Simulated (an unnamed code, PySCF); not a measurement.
Reaction (SMILES): C=C(F)C(F)(F)F -> C=C(F)[C](F)F + F atom (the C-F bond at the site shown breaks; other sites are not compared here)
Geometries: B3LYP-D3(BJ)/def2-TZVP minima from the unnamed code, one conformer each, not searched for the lowest. Markedly spin-contaminated UHF reference, which strains HF, MP2 and, less, CCSD(T): C=C(F)[C](F)F.

Wanted: bond dissociation energy (enthalpy at 298 K, with B3LYP-D3(BJ) rigid-rotor harmonic-oscillator terms from PySCF), in kJ/mol. Cores are frozen in the correlated levels unless marked. UHF or UKS for open shells. Spin-orbit coupling is left out. Non-relativistic. Basis-set limits of correlation are two-point, X^-3; Hartree-Fock from the larger set.

CCSD(T)/CBS(cc-pVTZ,cc-pVQZ) (unnamed code) gives 501.3 kJ/mol.

### Question
Another calculation gave 477.5 kJ/mol. Which level was it?
A. B2PLYP/def2-TZVPD (unnamed code)
B. r2SCAN0/def2-TZVPD (unnamed code)
C. SVWN5/def2-TZVPD (unnamed code)
D. r2SCAN/def2-TZVPD (unnamed code)

### Answer
A, B2PLYP/def2-TZVPD (unnamed code). The others give 580.4 (SVWN5), 465.6 (r2SCAN), 447.5 (r2SCAN0) kJ/mol.
